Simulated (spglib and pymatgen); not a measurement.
The cell below is in an arbitrary setting: basis, origin, orientation and order of atoms are not standard.

```
CELL_PARAMETERS angstrom
    -17.00094    -3.77789    -8.51278
    -11.80603    -6.74607   -11.96513
     -6.41390    -7.67396    -3.05356
ATOMIC_POSITIONS crystal
  F  0.96564 0.28188 0.15855
  F  0.46564 0.11521 0.15855
  Gd 0.41800 0.03380 0.15855
  Gd 0.91800 0.07142 0.54569
  Gd 0.41800 0.42094 0.77141
  Gd 0.91800 0.45856 0.77141
  Gd 0.91800 0.45856 0.15855
  Gd 0.41800 0.03380 0.54569
  O  0.09530 0.40094 0.41237
  O  0.22132 0.27735 0.65602
  O  0.91337 0.63569 0.70623
  O  0.22132 0.02641 0.90696
  O  0.41337 0.31825 0.70623
  O  0.59530 0.73682 0.15855
  O  0.72132 0.60837 0.40949
  O  0.22132 0.27735 0.90761
  O  0.59530 0.48300 0.41237
  O  0.09530 0.40094 0.15855
  O  0.72132 0.11090 0.65602
  O  0.91337 0.18337 0.61087
  O  0.09530 0.65476 0.90473
  O  0.41337 0.86593 0.61087
  O  0.22132 0.02641 0.40949
  O  0.72132 0.85931 0.41014
  O  0.72132 0.85931 0.90761
  O  0.59530 0.73682 0.90473
  O  0.72132 0.60837 0.66108
  O  0.22132 0.77482 0.66108
  O  0.72132 0.11090 0.90696
  O  0.22132 0.77482 0.41014
  O  0.41337 0.31825 0.15855
  O  0.91337 0.18337 0.15855
  Se 0.14950 0.91968 0.15855
  Se 0.64950 0.57468 0.69355
  Se 0.64950 0.10968 0.62355
  Se 0.14950 0.91968 0.69355
  Se 0.48344 0.76408 0.15855
  Se 0.98344 0.59741 0.15855
  Se 0.64950 0.10968 0.15855
  Se 0.14950 0.45468 0.62355
```

Task: Determine the space group and list the independent atoms.

Result: Hexagonal, point group 6mm, Pearson symbol hP40; the primitive cell holds 40 atoms. Sites, in one of the equivalent choices of origin:

Space group P6₃mc (No. 186); a = b = 10.457 Å, c = 6.908 Å, α = β = 90.00°, γ = 120.00°

```
atom  site  symmetry       x       y       z
----  ----  --------  ------  ------  ------
Gd      6c       .m.  0.0752  0.5376  0.4162
Se      6c       .m.  0.3100  0.1550  0.1477
Se      2b       3m.  0.6667  0.3333  0.4816
O      12d         1  0.4155  0.0820  0.2195
O       6c       .m.  0.1641  0.5821  0.0935
O       6c       .m.  0.1826  0.3651  0.4116
F       2b       3m.  0.3333  0.6667  0.4638
```

The structure is the DFT-relaxed one (GGA, GGA+U or r2SCAN) of Materials Project entry mp-559447. Analysis: spglib and pymatgen, 0.01 Å.
